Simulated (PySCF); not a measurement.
W(O)(S)(Cl)(SH) (ClHOS2W), SMILES [SH][W](=[O])([Cl])=[S], multiplicity 1.

The structure is a stationary point at PBE-D3(BJ)/def2-SVP. The multiplicity is an assumed one; no other spin state was optimised. The structure was generated by enumeration; whether it is a known compound was not checked. The def2 effective core potentials stand for the cores of W; spin–orbit coupling is left out. One conformer was computed; it need not be the lowest.

These are PBE-D3(BJ)/def2-SVP run with PySCF values and carry that method's errors.

Frequencies are harmonic and unscaled.

| mode | ν (cm⁻¹) | IR (km/mol) | moving atoms (share of kinetic energy) |
|---|---|---|---|
| 1 | 110 | 0.2 | Cl 42 %, S 41 %, W 14 % |
| 2 | 131 | 0.3 | S 42 %, Cl 31 %, W 21 % |
| 3 | 140 | 0.8 | S 79 %, Cl 9 %, W 8 % |
| 4 | 188 | 3.7 | O 70 %, S 10 %, Cl 8 % |
| 5 | 249 | 2.0 | O 65 %, S 21 % |
| 6 | 303 | 23.3 | H 81 %, O 13 % |
| 7 | 385 | 12.0 | S 72 %, W 13 %, Cl 9 % |
| 8 | 400 | 48.2 | Cl 69 %, W 22 % |
| 9 | 530 | 33.8 | S 80 %, W 16 % |
| 10 | 591 | 16.2 | H 89 %, S 9 % |
| 11 | 982 | 90.7 | O 92 %, W 8 % |
| 12 | 2595 | 9.7 | H 97 % |
